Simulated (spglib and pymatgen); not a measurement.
## DySiAg in P-62m

Space group P-62m (No. 189); a = b = 7.019 Å, c = 4.183 Å, α = β = 90.00°, γ = 120.00°

```json
[
 {"atom": "Dy", "site": "3g", "symmetry": "m2m", "x": "0.4183", "y": "0.4183", "z": "0.5000"},
 {"atom": "Si", "site": "2c", "symmetry": "-6..", "x": "0.3333", "y": "0.6667", "z": "0.0000"},
 {"atom": "Si", "site": "1b", "symmetry": "-62m", "x": "0.0000", "y": "0.0000", "z": "0.5000"},
 {"atom": "Ag", "site": "3f", "symmetry": "m2m", "x": "0.0000", "y": "0.2497", "z": "0.0000"}
]
```

In the conventional cell, repeated periodically, the Dy atom at (0.4183, 0.4183, 0.5000) of the first cell is replaced by Sc; no atom relaxes.

Task: What space group results, and how do the sites split?

Result: Orthorhombic, point group mm2 (order 4, from 12), Pearson symbol oS18. Geometry alone; nothing is said of energy. Sites in one of the equivalent settings:

Space group Amm2 (No. 38); a = 4.1835 Å, b = 12.1571 Å, c = 7.0189 Å, α = 90.00°, β = 90.00°, γ = 90.00°

```csv
atom,site,symmetry,x,y,z
Sc,2b,mm2,0.5000,0.5000,0.9183
Dy,4e,m..,0.5000,0.2908,0.2908
Si,4d,m..,0.0000,0.3333,0.0000
Si,2b,mm2,0.5000,0.5000,0.5000
Ag,2a,mm2,0.0000,0.0000,0.7503
Ag,4d,m..,0.0000,0.1248,0.1248
```

Structure: Materials Project mp-1095130, relaxed with DFT. (spglib and pymatgen; tolerance 0.01 Å.)
